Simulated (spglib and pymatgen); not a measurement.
```cif
data_Ba3P2S8
_chemical_formula_sum 'Ba3 P2 S8'
_space_group_name_H-M_alt 'P-3m1'
_space_group_IT_number 164
_space_group_name_Hall '-P 3 2"'
_cell_length_a 6.69970
_cell_length_b 6.69970
_cell_length_c 8.75186
_cell_angle_alpha 90.000
_cell_angle_beta 90.000
_cell_angle_gamma 120.000
loop_
_atom_site_label
_atom_site_type_symbol
_atom_site_symmetry_multiplicity
_atom_site_Wyckoff_symbol
_atom_site_fract_x
_atom_site_fract_y
_atom_site_fract_z
_atom_site_occupancy
Ba1 Ba 2 d 0.33333 0.66667 0.36730 1
Ba2 Ba 1 a 0.00000 0.00000 0.00000 1
P1 P 2 d 0.66667 0.33333 0.21760 1
S1 S 6 i 0.34171 0.17085 0.30718 1
S2 S 2 d 0.33333 0.66667 0.01161 1
```

**Question.** Compute the powder pattern for Cu Kα radiation (λ = 1.54184 Å).

**Answer.** Simulated powder pattern, Cu Kα, λ = 1.54184 Å (kinematic, ideal powder, no thermal factors, no anomalous dispersion; the 30 strongest lines at most, above 1 %, up to 2θ = 90°):

```tsv
2θ (°)	I/Imax (%)	hkl
18.35	71	(0 1 -1 1)+(1 0 -1 1)
25.50	56	(1 0 -1 2)+(0 1 -1 2)
26.61	100	(1 1 -2 0)
30.65	33	(0003)
30.82	9.0	(2 0 -2 0)
32.52	71	(2 0 -2 1)+(0 2 -2 1)
33.70	14	(1 1 -2 2)
34.41	24	(0 1 -1 3)+(1 0 -1 3)
37.18	66	(0 2 -2 2)+(2 0 -2 2)
41.03	29	(1 1 -2 3)
42.50	18	(1 2 -3 1)+(2 1 -3 1)
44.24	11	(0 1 -1 4)+(1 0 -1 4)
46.31	23	(2 1 -3 2)+(1 2 -3 2)
46.98	21	(3 0 -3 0)
52.18	14	(1 2 -3 3)+(2 1 -3 3)
52.38	15	(2 0 -2 4)+(0 2 -2 4)
54.81	31	(2 2 -4 0)
57.14	11	(3 0 -3 3)+(0 3 -3 3)
58.30	7.4	(3 1 -4 1)+(1 3 -4 1)
59.59	18	(1 1 -2 5)
59.70	9.6	(1 2 -3 4)+(2 1 -3 4)
61.39	10	(1 3 -4 2)+(3 1 -4 2)
61.91	5.8	(0 2 -2 5)+(2 0 -2 5)
64.11	22	(2 2 -4 3)
65.19	8.9	(0 4 -4 1)+(4 0 -4 1)
66.34	6.7	(3 1 -4 3)+(1 3 -4 3)
68.10	11	(4 0 -4 2)+(0 4 -4 2)
72.89	10	(3 0 -3 5)+(0 3 -3 5)
75.02	10	(4 1 -5 0)
83.17	7.7	(1 4 -5 3)+(4 1 -5 3)
```

The structure is the DFT-relaxed one (GGA, GGA+U or r2SCAN) of Materials Project entry mp-561443. (spglib and pymatgen; tolerance 0.01 Å.)
